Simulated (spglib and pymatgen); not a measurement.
Space group P-1 (No. 2); a = 5.782 Å, b = 8.190 Å, c = 8.302 Å, α = 87.63°, β = 79.52°, γ = 83.04°

```json
[
 {"atom": "In", "site": "2i", "symmetry": "1", "x": "0.1897", "y": "0.3135", "z": "0.5149"},
 {"atom": "In", "site": "2i", "symmetry": "1", "x": "0.6034", "y": "0.0232", "z": "0.1866"},
 {"atom": "H", "site": "2i", "symmetry": "1", "x": "0.6512", "y": "0.2394", "z": "0.3930"},
 {"atom": "H", "site": "2i", "symmetry": "1", "x": "0.0065", "y": "0.9251", "z": "0.3023"},
 {"atom": "Se", "site": "2i", "symmetry": "1", "x": "0.3970", "y": "0.6445", "z": "0.2363"},
 {"atom": "Se", "site": "2i", "symmetry": "1", "x": "0.0710", "y": "0.2694", "z": "0.1197"},
 {"atom": "O", "site": "2i", "symmetry": "1", "x": "0.0246", "y": "0.2134", "z": "0.3236"},
 {"atom": "O", "site": "2i", "symmetry": "1", "x": "0.3482", "y": "0.4306", "z": "0.6957"},
 {"atom": "O", "site": "2i", "symmetry": "1", "x": "0.5045", "y": "0.2164", "z": "0.3594"},
 {"atom": "O", "site": "2i", "symmetry": "1", "x": "0.8577", "y": "0.1830", "z": "0.0483"},
 {"atom": "O", "site": "2i", "symmetry": "1", "x": "0.1493", "y": "0.1149", "z": "0.6856"},
 {"atom": "O", "site": "2i", "symmetry": "1", "x": "0.1717", "y": "0.5637", "z": "0.3857"},
 {"atom": "O", "site": "2i", "symmetry": "1", "x": "0.3339", "y": "0.1349", "z": "0.0394"},
 {"atom": "O", "site": "2i", "symmetry": "1", "x": "0.3506", "y": "0.8472", "z": "0.2941"}
]
```

Primitive lattice vectors (Å):
```
5.7816  0.0000  0.0000
0.9925  8.1295  0.0000
1.5108  0.1608  8.1621
```

Question: Give the reciprocal lattice vectors (with 2π) and the volume of the Brillouin zone.

Answer: rows in 1/Å:
```
 1.0868  -0.1327  -0.1985
 0.0000   0.7729  -0.0152
 0.0000   0.0000   0.7698
```

Zone volume 0.6466 Å⁻³.

Question: Reduce the Γ-centred 8×6×6 Monkhorst–Pack mesh by symmetry and time reversal: how many points are left?

Answer: 148 of 288.

Structure: Materials Project mp-560404, relaxed with DFT. Worked out with spglib and pymatgen to 0.01 Å.
